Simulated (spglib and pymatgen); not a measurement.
Space group P-3m1 (No. 164); a = b = 3.7161 Å, c = 6.6468 Å, α = β = 90.00°, γ = 120.00°

```tsv
atom	site	symmetry	x	y	z
Lu	2d	3m.	0.3333	0.6667	0.2932
Se	1a	-3m.	0.0000	0.0000	0.0000
O	2d	3m.	0.6667	0.3333	0.3749
```

Q: Which lines does a powder of this crystal give with Cu Kα radiation (λ = 1.54184 Å)?

A: Simulated powder pattern, Cu Kα, λ = 1.54184 Å (kinematic, ideal powder, no thermal factors, no anomalous dispersion; the 30 strongest lines at most, above 1 %, up to 2θ = 90°):

```
2θ (°)  I/Imax (%)                    hkl
------  ----------  ---------------------
13.32          1.8                 (0001)
26.83           12                 (0002)
27.72          8.9             (1 0 -1 0)
30.87          100  (0 1 -1 1)+(1 0 -1 1)
38.96           40  (1 0 -1 2)+(0 1 -1 2)
40.72           11                 (0003)
49.03           32             (1 1 -2 0)
49.98           16  (0 1 -1 3)+(1 0 -1 3)
55.28          1.6                 (0004)
56.76           10             (1 1 -2 2)
57.25          1.2             (2 0 -2 0)
59.07           17  (2 0 -2 1)+(0 2 -2 1)
62.95           11  (0 1 -1 4)+(1 0 -1 4)
64.32          9.6  (0 2 -2 2)+(2 0 -2 2)
65.57           16             (1 1 -2 3)
70.89          1.1                 (0005)
72.61          5.2  (2 0 -2 3)+(0 2 -2 3)
76.98          3.9             (1 1 -2 4)
77.72          5.2  (0 1 -1 5)+(1 0 -1 5)
80.23           14  (1 2 -3 1)+(2 1 -3 1)
83.66          4.9  (2 0 -2 4)+(0 2 -2 4)
84.89          9.3  (2 1 -3 2)+(1 2 -3 2)
```

The structure is the DFT-relaxed one (GGA, GGA+U or r2SCAN) of Materials Project entry mp-1206825. (spglib and pymatgen; tolerance 0.01 Å.)
